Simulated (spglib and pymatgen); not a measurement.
The cell below is in an arbitrary setting: basis, origin, orientation and order of atoms are not standard.

```
CELL_PARAMETERS angstrom
      3.51398    -3.51398     3.14338
      7.02795     0.00000     0.00000
      0.00000     0.00000     6.28675
ATOMIC_POSITIONS crystal
  As 0.37247 0.84284 0.30561
  As 0.37247 0.34284 0.05561
  Ho 0.37247 0.84284 0.80561
  Ho 0.37247 0.34284 0.55561
  O  0.00765 0.52525 0.41426
  O  0.37247 0.02525 0.48185
  O  0.37247 0.66043 0.48185
  O  0.00765 0.02525 0.31178
  O  0.37247 0.52525 0.87937
  O  0.37247 0.16043 0.87937
  O  0.73729 0.16043 0.04944
  O  0.73729 0.66043 0.94696
```

What is the symmetry of this crystal? Give space group, standard cell and sites.

Tetragonal, point group 4/mmm, Pearson symbol tI24; the primitive cell holds 12 atoms. Sites, in one of the equivalent choices of origin:

Space group I4₁/amd, origin choice 1 (No. 141); a = b = 7.0279 Å, c = 6.2867 Å, α = β = γ = 90.00°

| atom | site | symmetry | x | y | z |
|---|---|---|---|---|---|
| Ho | 4b | -4m2 | 0.0000 | 0.0000 | 0.5000 |
| As | 4a | -4m2 | 0.0000 | 0.0000 | 0.0000 |
| O | 16h | .m. | 0.1824 | 0.0000 | 0.1762 |

Coordinates from mp-12944 of the Materials Project (computed, not measured). Worked out with spglib and pymatgen to 0.01 Å.
